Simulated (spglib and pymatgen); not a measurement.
Space group Immm (No. 71); a = 4.2310 Å, b = 8.8031 Å, c = 16.0084 Å, α = β = γ = 90.00°

```json
[
 {"atom": "Er", "site": "4i", "symmetry": "mm2", "x": "0.0000", "y": "0.0000", "z": "0.2056"},
 {"atom": "Er", "site": "4g", "symmetry": "m2m", "x": "0.0000", "y": "0.2406", "z": "0.0000"},
 {"atom": "Ge", "site": "8l", "symmetry": "m..", "x": "0.0000", "y": "0.3469", "z": "0.2014"},
 {"atom": "Ge", "site": "4j", "symmetry": "mm2", "x": "0.5000", "y": "0.0000", "z": "0.0763"},
 {"atom": "Ge", "site": "4i", "symmetry": "mm2", "x": "0.0000", "y": "0.0000", "z": "0.4230"},
 {"atom": "Ir", "site": "8l", "symmetry": "m..", "x": "0.0000", "y": "0.2493", "z": "0.3551"}
]
```

Question: Describe the stacking of atomic layers parallel to (100) and the surface mesh of an ideal cut.

Answer: Surface mesh 8.803 Å × 16.008 Å, angle 90.0°, area 140.92 Å². The stacking repeats (up to a lateral shift) every 2.115 Å. Layers (atoms within 0.1 Å grouped), per mesh:

| layer | height (Å) | atoms | gap to next (Å) |
|---|---|---|---|
| 1 | 0.00 | Er4 Ge8 Ir4 | 2.12 |

Structure: Materials Project mp-18606, relaxed with DFT. (spglib and pymatgen; tolerance 0.01 Å.)
